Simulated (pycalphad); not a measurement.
Source of the numbers: pycalphad with the COST 507 light-alloy database (1999); pressure 1 atm. These are 1990s assessments: newer ones move some temperatures and phases. The system is extrapolated from its subsystems; higher-order compounds may be missing. Phase fractions are per mole of atoms. Kinetics are ignored, which matters at the lower temperatures.

Q: Give the equilibrium state of Cu-58.59Al-14.92Zn (wt.%) at 377 °C.

A: fcc, fraction 0.512, with 88.2 Al, 10.6 Zn wt.%; ALCU_THETA, fraction 0.331, with 46.4 Al, no Zn wt.%; bcc, fraction 0.157, with 22.2 Al, 48.2 Zn wt.%.

Q: Give the equilibrium state of Cu-58.59Al-14.92Zn (wt.%) at 97 °C.

A: fcc, fraction 0.483, with 95.9 Al, 4.1 Zn wt.%; ALCU_THETA, fraction 0.444, with 45.9 Al, no Zn wt.%; hcp (Zn), fraction 0.073, with 0.04 Al, 99.94 Zn wt.%.

Database names, with the compositions (at.%) that they take in these runs: ALCU_THETA: Al 67 Cu 32. An entry "none" or "no" means that the model of the phase leaves that element out.
